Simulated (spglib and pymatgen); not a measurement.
```
Tl3GaF6
1.0
    0.00000     4.48975     4.48975
    4.48975     0.00000     4.48975
    4.48975     4.48975     0.00000
Tl Ga F
3 1 6
Cartesian
  2.24487   2.24487   2.24487
  6.73462   6.73462   6.73462
  4.48975   4.48975   4.48975
  0.00000   0.00000   0.00000
  1.89916   4.48975   4.48975
  7.08033   4.48975   4.48975
  4.48975   1.89916   4.48975
  4.48975   7.08033   4.48975
  4.48975   4.48975   1.89916
  4.48975   4.48975   7.08033
```

Problem. Give the reciprocal lattice vectors (with 2π) and the volume of the Brillouin zone.

Solution. rows in 1/Å:
```
-0.6997   0.6997   0.6997
 0.6997  -0.6997   0.6997
 0.6997   0.6997  -0.6997
```

Zone volume 1.370 Å⁻³.

Problem. Reduce the Γ-centred 8×8×8 Monkhorst–Pack mesh by symmetry and time reversal: how many points are left?

Solution. 29 of 512.

The structure is the DFT-relaxed one (GGA, GGA+U or r2SCAN) of Materials Project entry mp-1205554. Worked out with spglib and pymatgen to 0.01 Å.
